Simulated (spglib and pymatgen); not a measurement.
Simulated powder pattern, Cu Kα1, λ = 1.54056 Å (kinematic, ideal powder, no thermal factors, no anomalous dispersion; the 14 strongest lines at most, above 1 %, up to 2θ = 90°):

```tsv
2θ (°)	I/Imax (%)
11.35	22
28.82	47
32.48	58
34.51	100
37.68	31
48.12	11
55.72	16
57.95	54
59.26	15
69.23	12
72.39	11
86.48	11
87.60	17
89.47	16
```

**Question.** To which candidate does the pattern belong?
(A) Tm4MgRh, F-43m (No. 216), a = b = c = 13.4926 Å, α = β = γ = 90.00°
(B) Y4MgRh, F-43m (No. 216), a = b = c = 13.7907 Å, α = β = γ = 90.00°
(C) TmB4Rh, Pbam (No. 55), a = 5.9137 Å, b = 11.4649 Å, c = 3.5231 Å, α = β = γ = 90.00°
(D) Mg4As6Rh7, Im-3m (No. 229), a = b = c = 8.0843 Å, α = β = γ = 90.00°

**Answer.** A, Tm4MgRh, F-43m (No. 216), a = b = c = 13.4926 Å, α = β = γ = 90.00°

Other candidates: Y4MgRh, DFT-relaxed, Materials Project mp-1207807; TmB4Rh, DFT-relaxed, Materials Project mp-13343; Mg4As6Rh7, DFT-relaxed, Materials Project mp-22326.

Coordinates from mp-1208049 of the Materials Project (computed, not measured). Analysis: spglib and pymatgen, 0.01 Å.
